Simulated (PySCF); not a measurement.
Gas-phase reaction: 6 AlF₂ + O₂ = 2 AlO + 2 Al₂F₆

Energies from PySCF (xtb for GFN2), thermal terms from the rigid-rotor harmonic-oscillator model, ideal gas at 1 bar. The comparison is the NASA 1993 polynomial table, which mixes measured and estimated data. After a fit of one offset per element over all species, the range-separated, M06-2X, PBE0/def2-QZVP and CCSD(T)/def2-TZVPP enthalpies, where run, lie to one side of the table for AlF₂ (+60 kJ/mol), Al₂F₆ (+36 kJ/mol): a fault of the table's entry, another state or a shared error of the levels is possible; this was not checked at source. S°(298 K) at PBE0/def2-TZVP differs from the NASA 1993 table for Al₂F₆ (+7 J/mol/K); whether the harmonic model or the table's entry is off was not settled. † marks an energy on the PBE0/def2-TZVP geometry and frequencies; other levels use their own. Open shells (unrestricted): AlF₂ (multiplicity 2), O₂ (multiplicity 3), AlO (multiplicity 2); the rest are closed-shell singlets. GFN2 has no spin-polarisation term. B3LYP is the form with VWN-RPA correlation. For this reaction the table lies outside the span of B3LYP, M06-2X, PBE0, r2SCAN, ωB97M-V, ωB97X-V in their largest bases here; which side is off was not settled. The harmonic model lacks anharmonicity and excited electronic states, which grow with temperature; levels with a mode under 35 cm⁻¹ are left out. Soft modes under 120 cm⁻¹ make the harmonic entropy rough for Al₂F₆. The table's entry may be an old estimate for AlF₂, AlO, Al₂F₆ (not checked at source).

```
level               ΔH°(298 K), kJ  minus table  ΔG°(1600 K), kJ
------------------  --------------  -----------  ---------------
table                       -966.0            -            -97.6
B3LYP/def2-TZVP†           -1162.9       -196.9           -309.5
BLYP/def2-TZVP†            -1128.8       -162.8           -275.4
GFN2-xTB                   -1312.0       -346.0           -467.4
PBE/def2-TZVP†             -1121.3       -155.3           -267.9
PBE0/def2-QZVP†            -1141.2       -175.2           -287.9
PBE0/def2-SVP†             -1230.5       -264.5           -377.2
r2SCAN/def2-TZVP†          -1186.7       -220.7           -333.4
LDA/def2-TZVP†             -1281.2       -315.2           -427.8
ωB97X-V/def2-TZVP†         -1214.4       -248.4           -361.1
```
